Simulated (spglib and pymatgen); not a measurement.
```cif
data_B2DyRh3
_chemical_formula_sum 'Dy1 B2 Rh3'
_space_group_name_H-M_alt 'P6/mmm'
_space_group_IT_number 191
_space_group_name_Hall '-P 6 2'
_cell_length_a 5.36616
_cell_length_b 5.36616
_cell_length_c 3.14592
_cell_angle_alpha 90.000
_cell_angle_beta 90.000
_cell_angle_gamma 120.000
loop_
_atom_site_label
_atom_site_type_symbol
_atom_site_symmetry_multiplicity
_atom_site_Wyckoff_symbol
_atom_site_fract_x
_atom_site_fract_y
_atom_site_fract_z
_atom_site_occupancy
Dy1 Dy 1 b 0.00000 0.00000 0.50000 1
B1 B 2 d 0.33333 0.66667 0.50000 1
Rh1 Rh 3 f 0.00000 0.50000 0.00000 1
```

**Question.** Decompose the zone-centre vibrations into irreducible representations and say which are IR or Raman active.

**Answer.** Point group 6/mmm, 6 atoms in the primitive cell, 18 modes. Γ = B1g + E2g + 3A2u + B1u + B2u + 4E1u + E2u. Acoustic: A2u + E1u. IR active: 2A2u + 3E1u. Raman active: E2g. Silent: B1g + B1u + B2u + E2u. (Labels as in phonopy's character tables, standard setting.)

**Question.** Can this crystal be polar, piezoelectric or chiral, and how many independent tensor components has it?

**Answer.** 
| Property | Value |
|---|---|
| Point group | 6/mmm |
| Centre of inversion | yes |
| Chiral (Sohncke) group | no |
| Spontaneous polarisation | forbidden |
| Dielectric tensor | 2 independent; non-zero ε11, ε22, ε33 |
| Piezoelectric tensor | all zero |
| Elastic tensor | 5 independent; non-zero C11, C12, C13, C22, C23, C33, C44, C55, C66 |

(Cartesian frame: a along x, b in the xy plane; Voigt indices.)

Structure: Materials Project mp-1025143, relaxed with DFT. Analysis: spglib and pymatgen, 0.01 Å.
